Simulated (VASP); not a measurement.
# CrO2: structure and properties in VASP, part 10 of 12

What structure and properties does optB86b-vdW + U give CrO2, and how near are they to the measured ones? The start is a cell from a database of measured crystal structures.

VASP 6.6.1, plane waves and PAW; the level of theory is named at each step.

Still holding for the runs below: The magnetic order is the lowest of the few collinear ones that converged above; longer or canted patterns were not tried. With U or an open f shell each start may have settled in an orbital state of its own, so the order itself isn't shown.

So far. Step 11 (Bands along the symmetry lines (optB86b-vdW + U)): Spin up: of the bands kept, 3 cross the Fermi level on this path. Spin down: On this path the gap is indirect, 3.04 eV, with the valence top at Γ and the conduction bottom at R. The least direct gap is 3.20 eV. The relaxed cell has a = 4.448, c = 2.968 Å (conventional setting).

### Step 12. Total and projected DOS (optB86b-vdW + U)

Level of this step: optB86b-vdW, DFT+U (Cr d 4 eV), spin-polarised from a ferromagnetic start; plane waves and PAW (Cr_pv, O) (VASP).

A density of states needs more k-points than a total energy, and tetrahedra (ISMEAR = -5) or a smearing that fits the mesh; LORBIT projects the states on the PAW spheres. The mesh is finer than in the run before.

INCAR

```
SYSTEM = CrO2
PREC = Accurate
ENCUT = 520
EDIFF = 1E-06
NELM = 100
ISMEAR = -5
SIGMA = 0.05
LREAL = .FALSE.
ALGO = Normal
GGA = MK
AGGAC = 0
LUSE_VDW = .TRUE.
PARAM1 = 0.1234
PARAM2 = 1
LASPH = .TRUE.
NBANDS = 46
ISPIN = 2
MAGMOM = 2.415 2.415 -0.209 -0.209 -0.209 -0.209
LDAU = .TRUE.
LDAUTYPE = 2
LDAUL = 2 -1
LDAUU = 4 0
LDAUJ = 0 0
LDAUPRINT = 1
LMAXMIX = 4
LORBIT = 11
LWAVE = .FALSE.
LCHARG = .FALSE.
KPAR = 8
NEDOS = 2001
```

POSCAR

```
CrO2
1.0
    4.4476506007      0.0000000000      0.0000000000
    0.0000000000      4.4476506007      0.0000000000
    0.0000000000      0.0000000000      2.9680057721
Cr O
2 4
Direct
    0.0000000000      0.0000000000      0.0000000000
    0.5000000000      0.5000000000      0.5000000000
    0.3012426249      0.3012426249      0.0000000000
    0.1987573751      0.8012426249      0.5000000000
    0.6987573751      0.6987573751      0.0000000000
    0.8012426249      0.1987573751      0.5000000000
```

KPOINTS

```
Automatic mesh
0
Gamma
8 8 11
0 0 0
```

Potentials, in the order of the species: Cr_pv and O (PBE family, release 64).

Command:

```sh
$ mpirun -np 8 vasp_std
```

Output:

```text
[... set-up lines as in an earlier step ...]
 entering main loop
       N       E                     dE             d eps       ncg     rms          rms(c)
DAV:   1     0.580756325906E+03    0.58076E+03   -0.23994E+04 16560   0.115E+03
DAV:   2    -0.164139911788E+01   -0.58240E+03   -0.53518E+03 16884   0.380E+02
DAV:   3    -0.461863056134E+02   -0.44545E+02   -0.43491E+02 19574   0.116E+02
DAV:   4    -0.467910945800E+02   -0.60479E+00   -0.60248E+00 19370   0.140E+01
DAV:   5    -0.467953401753E+02   -0.42456E-02   -0.42466E-02 17610   0.122E+00    0.393E+01
DAV:   6    -0.381615128476E+02    0.86338E+01   -0.43543E+01 19434   0.661E+01    0.361E+01
DAV:   7    -0.331261096293E+02    0.50354E+01   -0.36610E+01 17446   0.562E+01    0.177E+01
DAV:   8    -0.323242348418E+02    0.80187E+00   -0.22617E+00 17514   0.108E+01    0.677E+00
DAV:   9    -0.321853547463E+02    0.13888E+00   -0.56210E-01 19278   0.909E+00    0.343E+00
DAV:  10    -0.321898099524E+02   -0.44552E-02   -0.33745E-01 17312   0.412E+00    0.158E+00
DAV:  11    -0.321950339726E+02   -0.52240E-02   -0.15541E-02 17764   0.732E-01    0.870E-01
DAV:  12    -0.321946026875E+02    0.43129E-03   -0.21719E-03 17456   0.377E-01    0.336E-01
DAV:  13    -0.321948890171E+02   -0.28633E-03   -0.13808E-03 17782   0.236E-01    0.164E-01
DAV:  14    -0.321949528085E+02   -0.63791E-04   -0.19563E-04 17632   0.904E-02    0.113E-01
DAV:  15    -0.321950134069E+02   -0.60598E-04   -0.26794E-04 19408   0.963E-02    0.548E-02
DAV:  16    -0.321950131066E+02    0.30030E-06   -0.69725E-05 17806   0.439E-02    0.360E-02
DAV:  17    -0.321949965283E+02    0.16578E-04   -0.57361E-05 18110   0.649E-02    0.142E-02
DAV:  18    -0.321949971600E+02   -0.63169E-06   -0.92418E-06 17428   0.154E-02
   1 F= -.32194997E+02 E0= -.32194997E+02  d E =0.000000E+00  mag=     4.0000
 -----------------------------------------------------------------------------
|                                                                             |
|           W    W    AA    RRRRR   N    N  II  N    N   GGGG   !!!           |
|           W    W   A  A   R    R  NN   N  II  NN   N  G    G  !!!           |
|           W    W  A    A  R    R  N N  N  II  N N  N  G       !!!           |
|           W WW W  AAAAAA  RRRRR   N  N N  II  N  N N  G  GGG   !            |
|           WW  WW  A    A  R   R   N   NN  II  N   NN  G    G                |
|           W    W  A    A  R    R  N    N  II  N    N   GGGG   !!!           |
|                                                                             |
|     Tetrahedron method does not include variations of the Fermi             |
|     occupations, so forces and stress will be inaccurate. We suggest        |
|     using a different smearing scheme ISMEAR = 1 or 2 for metals in         |
|     relaxations.                                                            |
|                                                                             |
 -----------------------------------------------------------------------------
```

It took 75 s on 8 MPI ranks of Intel Xeon 6975P-C (Granite Rapids), shared host; peak memory 5.2 GiB.

OUTCAR, selected parts (step 12):

```text
   k-points           NKPTS =     90   k-points in BZ     NKDIM =     90   number of bands    NBANDS=     46

   NELECT =      48.0000    total number of electrons

atom =   1  type =  1  l = 2

 onsite density matrix

spin component  1

  0.6014  0.0000  0.2451  0.0000 -0.0000
  0.0000  0.6360  0.0000  0.2505  0.0000
  0.2451  0.0000  0.7814  0.0000 -0.0000
  0.0000  0.2505  0.0000  0.6360  0.0000
 -0.0000  0.0000 -0.0000  0.0000  0.5101

spin component  2

  0.2248  0.0000 -0.1097  0.0000 -0.0000
  0.0000  0.1778  0.0000 -0.0995  0.0000
 -0.1097  0.0000  0.1272  0.0000 -0.0000
  0.0000 -0.0995  0.0000  0.1778  0.0000
 -0.0000  0.0000 -0.0000  0.0000  0.0947

 occupancies and eigenvectors

  o =  0.0560  v =  0.0000  0.0000  0.0000  0.0000  0.0000 -0.5447 -0.0000 -0.8386  0.0000 -0.0000      0.0000  0.0000  0.0000  0.0000  0.0000  0.0000  0.0000  0.0000  0.0000  0.0000
  o =  0.0783  v =  0.0000  0.0000  0.0000  0.0000  0.0000  0.0000 -0.7071  0.0000 -0.7071  0.0000      0.0000  0.0000  0.0000  0.0000  0.0000  0.0000  0.0000  0.0000  0.0000  0.0000
  o =  0.0947  v =  0.0000  0.0000  0.0000  0.0000  0.0000 -0.0000  0.0000 -0.0000  0.0000  1.0000      0.0000  0.0000  0.0000  0.0000  0.0000  0.0000  0.0000  0.0000  0.0000  0.0000
  o =  0.2774  v =  0.0000  0.0000  0.0000  0.0000  0.0000  0.0000  0.7071  0.0000 -0.7071 -0.0000      0.0000  0.0000  0.0000  0.0000  0.0000  0.0000  0.0000  0.0000  0.0000  0.0000
  o =  0.2961  v =  0.0000  0.0000  0.0000  0.0000  0.0000 -0.8386 -0.0000  0.5447  0.0000 -0.0000      0.0000  0.0000  0.0000  0.0000  0.0000  0.0000  0.0000  0.0000  0.0000  0.0000
  o =  0.3855  v =  0.0000  0.7071  0.0000 -0.7071 -0.0000  0.0000  0.0000  0.0000  0.0000  0.0000      0.0000  0.0000  0.0000  0.0000  0.0000  0.0000  0.0000  0.0000  0.0000  0.0000
  o =  0.4303  v = -0.8200  0.0000  0.5724  0.0000  0.0000  0.0000  0.0000  0.0000  0.0000  0.0000      0.0000  0.0000  0.0000  0.0000  0.0000  0.0000  0.0000  0.0000  0.0000  0.0000
  o =  0.5101  v = -0.0000 -0.0000  0.0000  0.0000 -1.0000  0.0000  0.0000  0.0000  0.0000  0.0000      0.0000  0.0000  0.0000  0.0000  0.0000  0.0000  0.0000  0.0000  0.0000  0.0000
  o =  0.8865  v =  0.0000  0.7071  0.0000  0.7071 -0.0000  0.0000  0.0000  0.0000  0.0000  0.0000      0.0000  0.0000  0.0000  0.0000  0.0000  0.0000  0.0000  0.0000  0.0000  0.0000
  o =  0.9525  v = -0.5724  0.0000 -0.8200  0.0000  0.0000  0.0000  0.0000  0.0000  0.0000  0.0000      0.0000  0.0000  0.0000  0.0000  0.0000  0.0000  0.0000  0.0000  0.0000  0.0000

atom =   2  type =  1  l = 2

 onsite density matrix

spin component  1

  0.6014  0.0000 -0.2451  0.0000  0.0000
  0.0000  0.6360  0.0000 -0.2505  0.0000
 -0.2451  0.0000  0.7814  0.0000 -0.0000
  0.0000 -0.2505  0.0000  0.6360  0.0000
  0.0000  0.0000 -0.0000  0.0000  0.5101

spin component  2

  0.2248  0.0000  0.1097  0.0000 -0.0000
  0.0000  0.1778  0.0000  0.0995  0.0000
  0.1097  0.0000  0.1272  0.0000 -0.0000
  0.0000  0.0995  0.0000  0.1778  0.0000
 -0.0000  0.0000 -0.0000  0.0000  0.0947

 occupancies and eigenvectors

  o =  0.0560  v =  0.0000  0.0000  0.0000  0.0000  0.0000 -0.5447  0.0000  0.8386  0.0000  0.0000      0.0000  0.0000  0.0000  0.0000  0.0000  0.0000  0.0000  0.0000  0.0000  0.0000
  o =  0.0783  v =  0.0000  0.0000  0.0000  0.0000  0.0000  0.0000 -0.7071  0.0000  0.7071  0.0000      0.0000  0.0000  0.0000  0.0000  0.0000  0.0000  0.0000  0.0000  0.0000  0.0000
  o =  0.0947  v =  0.0000  0.0000  0.0000  0.0000  0.0000 -0.0000 -0.0000  0.0000  0.0000 -1.0000      0.0000  0.0000  0.0000  0.0000  0.0000  0.0000  0.0000  0.0000  0.0000  0.0000
  o =  0.2774  v =  0.0000  0.0000  0.0000  0.0000  0.0000  0.0000  0.7071  0.0000  0.7071 -0.0000      0.0000  0.0000  0.0000  0.0000  0.0000  0.0000  0.0000  0.0000  0.0000  0.0000
  o =  0.2961  v =  0.0000  0.0000  0.0000  0.0000  0.0000 -0.8386  0.0000 -0.5447  0.0000  0.0000      0.0000  0.0000  0.0000  0.0000  0.0000  0.0000  0.0000  0.0000  0.0000  0.0000
  o =  0.3855  v =  0.0000 -0.7071  0.0000 -0.7071 -0.0000  0.0000  0.0000  0.0000  0.0000  0.0000      0.0000  0.0000  0.0000  0.0000  0.0000  0.0000  0.0000  0.0000  0.0000  0.0000
  o =  0.4303  v = -0.8200 -0.0000 -0.5724 -0.0000 -0.0000  0.0000  0.0000  0.0000  0.0000  0.0000      0.0000  0.0000  0.0000  0.0000  0.0000  0.0000  0.0000  0.0000  0.0000  0.0000
  o =  0.5101  v = -0.0000 -0.0000 -0.0000 -0.0000  1.0000  0.0000  0.0000  0.0000  0.0000  0.0000      0.0000  0.0000  0.0000  0.0000  0.0000  0.0000  0.0000  0.0000  0.0000  0.0000
  o =  0.8865  v = -0.0000 -0.7071  0.0000  0.7071  0.0000  0.0000  0.0000  0.0000  0.0000  0.0000      0.0000  0.0000  0.0000  0.0000  0.0000  0.0000  0.0000  0.0000  0.0000  0.0000
  o =  0.9525  v = -0.5724  0.0000  0.8200 -0.0000 -0.0000  0.0000  0.0000  0.0000  0.0000  0.0000      0.0000  0.0000  0.0000  0.0000  0.0000  0.0000  0.0000  0.0000  0.0000  0.0000

 E-fermi :   4.7959

 spin component 1
 k-point     1 :       0.0000    0.0000    0.0000
  band No.  band energies     occupation
    ...
     22       2.6628      1.00000
     23       3.6659      1.00000
     24       3.7755      1.00000
     25       4.2853      1.00000
     26       4.2853      1.00000
     27       4.8559      0.08446
     28       6.1364      0.00000
     29       6.2275      0.00000
     30       8.8084      0.00000
     31       8.8084      0.00000
    ...

 k-point     2 :       0.1250    0.0000    0.0000
  band No.  band energies     occupation
    ...
     23       3.4474      1.00000
     24       3.8869      1.00000
     25       4.1298      1.00000
     26       4.3834      1.00000
     27       4.7953      0.71163
     28       6.0742      0.00000
     29       6.5084      0.00000
     30       8.7675      0.00000
     31       8.7822      0.00000
     32       9.3574      0.00000
    ...

Total vdW correction in eV:      8.6848687

  Total        0.0151253      0.0151253      0.0428252      0.0000000      0.0000000      0.0000000
  in kB        0.4127501      0.4127501      1.1686496      0.0000000      0.0000000      0.0000000
  external PRESSURE =       0.6647166 kB  Pullay stress =       0.0000000 kB

 POSITION                                       TOTAL-FORCE (eV/Angst)
 -----------------------------------------------------------------------------------
      0.00000      0.00000      0.00000         0.000000      0.000000      0.000000
      2.22383      2.22383      1.48400         0.000000      0.000000      0.000000
      1.33982      1.33982      0.00000        -0.011325     -0.011325     -0.000000
      0.88400      3.56365      1.48400         0.011325     -0.011325      0.000000
      3.10783      3.10783      0.00000         0.011325      0.011325      0.000000
      3.56365      0.88400      1.48400        -0.011325      0.011325      0.000000
 -----------------------------------------------------------------------------------
    total drift:                                0.000000      0.000000     -0.000000

  FREE ENERGIE OF THE ION-ELECTRON SYSTEM (eV)
  ---------------------------------------------------
  free  energy   TOTEN  =       -32.1949971600 eV

  energy  without entropy=      -32.1949971600  energy(sigma->0) =      -32.19499716

Total vdW correction in eV:      8.6848779

 magnetization (x)
# of ion       s       p       d       tot
------------------------------------------
    1        0.019   0.033   2.359   2.411
    2        0.019   0.033   2.359   2.411
    3       -0.006  -0.200   0.000  -0.207
    4       -0.006  -0.200   0.000  -0.207
    5       -0.006  -0.200   0.000  -0.207
    6       -0.006  -0.200   0.000  -0.207
--------------------------------------------------
tot          0.014  -0.736   4.717   3.995

[... 7 parts as in an earlier step ...]

[... 14 further parts left out ...]
```

With tetrahedra the forces and stress of a metal are not exact derivatives of the energy.

Numbers from this step:

```yaml
scf_cycles: 18
irreducible_k_points: 90
free_energy_toten: -32.19 eV
fermi_energy: 4.796 eV
pressure: 0.06647 GPa
dos_at_the_fermi_level_one_point_of_the_energy_grid: 0.7648 states/eV/cell
```

The density of states has structure finer than the step of the table below, so its rows give means over 0.5 eV, whole bins alone (the curve runs from -12.0 to 4.55 eV). Peaks (eV: height): total up -3.38: 5.36, 0.74: 3.74; total down -5.03: 3.77, 3.21: 4.32, 3.81: 6.18, 4.03: 5.96; Cr d up -3.38: 2.05, -2.03: 2.13, 0.74: 2.06, 3.88: 1.92; Cr d down 3.21: 3.74, 3.81: 5.27, 4.03: 5.17, 4.25: 2.49; O p up -6.15: 1.22, -3.38: 2.25, -0.69: 2.16, 0.74: 1.27.

States under -12.0 eV and over 4.6 eV are left out; left out, since it exceeds the total: Cr s up. Table of density of states by energy, zero at the Fermi level; means over each step; 7 of 9 lines; values in states/eV/cell:

```
energy (eV)  total up  total down  Cr d up  Cr d down   O p up  O p down  Cr p down
       -8.0         0           0        0          0        0         0          0
       -7.5   0.00324           0   9.4e-4          0  0.00124         0          0
       -7.0     0.251           0   0.0828          0   0.0962         0          0
       -6.5      1.19      0.0163    0.415    0.00159    0.447   0.00849     1.3e-4
       -6.0      2.41       0.457    0.834     0.0689    0.886     0.239    0.00800
       -5.5      2.13        2.18    0.660      0.271    0.885      1.15     0.0755
       -5.0      1.91        3.17    0.729      0.491    0.811      1.66      0.131
       -4.5      2.22        1.82    0.764      0.369    0.965     0.973     0.0449
       -4.0      2.08        2.63    0.651      0.587    0.914      1.47     0.0550
       -3.5      3.67        2.80     1.33      0.345     1.56      1.68      0.122
       -3.0      2.99        2.72     1.30      0.247     1.11      1.73      0.157
       -2.5      2.52        2.13     1.10      0.176    0.926      1.40     0.0888
       -2.0      2.73        2.47     1.59      0.193    0.742      1.68     0.0515
       -1.5      2.79        2.85     1.46      0.111    0.911      2.08     0.0379
       -1.0      2.64       0.714    0.793     0.0111     1.34     0.542    0.00461
       -0.5      2.12      0.0596    0.469     1.1e-4     1.24    0.0475     5.3e-5
        0.0     0.706           0    0.248          0    0.349         0          0
        0.5      2.23           0     1.14          0    0.821         0          0
        1.0      1.41           0    0.820          0    0.443         0          0
        1.5    0.0393           0   0.0291          0  0.00591         0          0
        2.0     0.672           0    0.532          0   0.0650         0          0
        2.5      1.22       0.962    0.884      0.846    0.190    0.0258    0.00152
        3.0      1.47        3.11    0.986       2.68    0.302     0.141    0.00700
        3.5      1.55        4.00    0.966       3.39    0.419     0.285     0.0148
        4.0      1.84        4.34     1.09       3.70    0.573     0.344     0.0160
```

The finer mesh and the other smearing move the Fermi level by +0.02 eV from the 5×5×8 run, a small shift, which tests the Fermi level alone. Of the states within 0.3 eV of the Fermi level, the largest shares in the PAW spheres are O p 48 % and Cr d 37 %. The rest lies in smaller channels or between the spheres.

(Part 10 of 12 ends here.)

[Lines on the potential files, build, host, timing and source positions are cut from VASP's logs without a mark.]

[Logs are printed without paths, hosts, clocks, repeated set-up lines and the standing remarks that a program may print on its own settings, such as how far it seeks lower states.]

[Hosts, paths, dates, database ids (printed as entryN), source tags and the programs' standing remarks are cut or masked in the printed files.]

[A measured line is paired with the nearest computed mode of its activity, which favours agreement.]

[In band tables of VASP the shares of atoms and orbitals are scaled to a sum of 1 inside the atoms' spheres.]
